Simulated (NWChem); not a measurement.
System: C2H4AlCl; SMILES C=[CH][AlH][Cl]

```xyz
8

Al    -0.9338     0.0640     0.0000
H     -2.4398     0.5392     0.0000
Cl     0.5614     1.5586     0.0000
C     -0.3234    -1.7735     0.0000
C      0.9834    -2.0852     0.0000
H     -1.0353    -2.6115     0.0000
H      1.3434    -3.1222     0.0000
H      1.7622    -1.3125     0.0000
```
Atoms are numbered in this order, from 1.

Results from NWChem. Pople sets run with spherical d functions. The geometry was optimised at PBE0/def2-SVP. GIAO values for the isolated, static molecule; σ is the absolute isotropic shielding, δ = σ(reference) − σ with the isolated reference molecule computed at the same levels (13C: tetramethylsilane, 1H: tetramethylsilane).

For level Hartree-Fock/6-31G*:

- σ Al1 (ppm) = 447.2
- δ H2 (ppm) = 5.46
- σ Cl3 (ppm) = 1010.2
- δ C4 (ppm) = 130.0
- δ C5 (ppm) = 148.1
- δ H6 (ppm) = 5.98

Problem. What are these values for level KT2/pcSseg-1?

Solution. 
- σ Al1 (ppm) = 352.4
- δ H2 (ppm) = 5.23
- σ Cl3 (ppm) = 890.2
- δ C4 (ppm) = 135.9
- δ C5 (ppm) = 145.2
- δ H6 (ppm) = 6.20
